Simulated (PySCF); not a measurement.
Gas-phase reaction: 2 Cl₂ + 2 C₃H₈ → 4 CH₃Cl + C₂H₄

Method: PySCF energies (xtb for GFN2) plus ideal-gas RRHO corrections (1 bar). 'Table' is the NASA 1993 thermochemical table (part measured, part estimated). † marks an energy on the PBE0/def2-TZVP geometry and frequencies; other levels use their own. 6-31G* has spherical d functions here. All species are closed-shell singlets. The harmonic model lacks anharmonicity and excited electronic states, which grow with temperature; levels with a mode under 35 cm⁻¹ are left out. Internal rotation in C₃H₈ is treated as a harmonic vibration of one conformer, which makes the entropy rough.

log10 K (1 bar standard state):

```json
[
 {"T (K)": "800", "table": "12.9", "GFN2-xTB": "2.4", "HF/6-31G*": "18.6", "HF/def2-TZVP†": "17.1", "PBE/def2-SVP": "11.5"},
 {"T (K)": "1000", "table": "12.0", "GFN2-xTB": "3.7", "HF/6-31G*": "16.6", "HF/def2-TZVP†": "15.3", "PBE/def2-SVP": "10.9"},
 {"T (K)": "1200", "table": "11.3", "GFN2-xTB": "4.4", "HF/6-31G*": "15.2", "HF/def2-TZVP†": "14.1", "PBE/def2-SVP": "10.4"},
 {"T (K)": "1800", "table": "10.1", "GFN2-xTB": "5.7", "HF/6-31G*": "12.8", "HF/def2-TZVP†": "12.0", "PBE/def2-SVP": "9.5"},
 {"T (K)": "2500", "table": "9.4", "GFN2-xTB": "6.2", "HF/6-31G*": "11.2", "HF/def2-TZVP†": "10.7", "PBE/def2-SVP": "8.9"}
]
```
Ten kJ in ΔG° is worth 0.65 decades in K at 800 K and 0.21 at 2500 K.
